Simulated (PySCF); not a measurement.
Gas-phase reaction: SnO + 3 Cl → SnCl₃ + O

Energies from PySCF (xtb for GFN2), thermal terms from the rigid-rotor harmonic-oscillator model, ideal gas at 1 bar. † marks an energy on the PBE0/def2-TZVP geometry and frequencies; other levels use their own. MP2 freezes the core. Open shells (unrestricted): Cl (multiplicity 2), SnCl₃ (multiplicity 2), O (multiplicity 3); the rest are closed-shell singlets. GFN2 has no spin-polarisation term. Spin-orbit splitting is ignored; it lowers the true energy and changes the entropy of Cl, O. Sn: scalar-relativistic def2 core potential, no spin-orbit coupling. SnCl₃: computed as isolated molecules; such fragments, hydroxides, amides, oligomers or adducts are transient or little studied in the gas. MP2 isn't extrapolated to the basis-set limit.

MP2/def2-SVP† gives ΔH°(298 K) = -360 kJ.

Question: What do PBE/def2-SVP, LDA/def2-TZVP†, GFN2-xTB give?

Answer: PBE/def2-SVP: -415 kJ; LDA/def2-TZVP†: -456 kJ; GFN2-xTB: -75 kJ. For scale, ΔH°(298 K) is -360 kJ at this level, -445 kJ at ωB97M-V/def2-TZVP†, and runs from -496 to -75 kJ over the 17 levels computed.
